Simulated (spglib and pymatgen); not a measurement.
**Ce₅Ga₂Ge in I4/mcm**

Space group I4/mcm (No. 140); a = 8.0086 Å, b = 8.0086 Å, c = 12.4482 Å, α = 90.00°, β = 90.00°, γ = 90.00°

```json
[
 {"atom": "Ce", "site": "4c", "symmetry": "4/m..", "x": "0.0000", "y": "0.0000", "z": "0.0000"},
 {"atom": "Ce", "site": "16l", "symmetry": "..m", "x": "0.1758", "y": "0.3242", "z": "0.1602"},
 {"atom": "Ga", "site": "8h", "symmetry": "m.2m", "x": "0.3790", "y": "0.1210", "z": "0.0000"},
 {"atom": "Ge", "site": "4a", "symmetry": "422", "x": "0.0000", "y": "0.0000", "z": "0.2500"}
]
```

Problem. Expand the sites to the full conventional cell.

Solution. 32 atoms, in fractional coordinates:

```tsv
atom	x	y	z
Ce	0.0000	0.0000	0.0000
Ce	0.0000	0.0000	0.5000
Ce	0.5000	0.5000	0.0000
Ce	0.5000	0.5000	0.5000
Ce	0.1758	0.3242	0.1602
Ce	0.1758	0.3242	0.8398
Ce	0.1758	0.6758	0.3398
Ce	0.1758	0.6758	0.6602
Ce	0.3242	0.1758	0.3398
Ce	0.3242	0.1758	0.6602
Ce	0.3242	0.8242	0.1602
Ce	0.3242	0.8242	0.8398
Ce	0.6758	0.1758	0.1602
Ce	0.6758	0.1758	0.8398
Ce	0.6758	0.8242	0.3398
Ce	0.6758	0.8242	0.6602
Ce	0.8242	0.3242	0.3398
Ce	0.8242	0.3242	0.6602
Ce	0.8242	0.6758	0.1602
Ce	0.8242	0.6758	0.8398
Ga	0.1210	0.3790	0.5000
Ga	0.1210	0.6210	0.0000
Ga	0.3790	0.1210	0.0000
Ga	0.3790	0.8790	0.5000
Ga	0.6210	0.1210	0.5000
Ga	0.6210	0.8790	0.0000
Ga	0.8790	0.3790	0.0000
Ga	0.8790	0.6210	0.5000
Ge	0.0000	0.0000	0.2500
Ge	0.0000	0.0000	0.7500
Ge	0.5000	0.5000	0.2500
Ge	0.5000	0.5000	0.7500
```

The structure is the DFT-relaxed one (GGA, GGA+U or r2SCAN) of Materials Project entry mp-1189602. By spglib and pymatgen, symprec 0.01 Å.
